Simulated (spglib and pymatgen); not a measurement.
Space group Pmma (No. 51); a = 4.637 Å, b = 3.033 Å, c = 4.929 Å, α = β = γ = 90.00°

```json
[
 {"atom": "Hf", "site": "2f", "symmetry": "mm2", "x": "0.2500", "y": "0.5000", "z": "0.2691"},
 {"atom": "Ir", "site": "2e", "symmetry": "mm2", "x": "0.7500", "y": "0.0000", "z": "0.2057"}
]
```

Task: Expand the sites to the full conventional cell.

Result: 4 atoms, in fractional coordinates:

```json
[
 {"atom": "Hf", "x": "0.2500", "y": "0.5000", "z": "0.2691"},
 {"atom": "Hf", "x": "0.7500", "y": "0.5000", "z": "0.7309"},
 {"atom": "Ir", "x": "0.2500", "y": "0.0000", "z": "0.7943"},
 {"atom": "Ir", "x": "0.7500", "y": "0.0000", "z": "0.2057"}
]
```

The structure is the DFT-relaxed one (GGA, GGA+U or r2SCAN) of Materials Project entry mp-1018055. (spglib and pymatgen; tolerance 0.01 Å.)
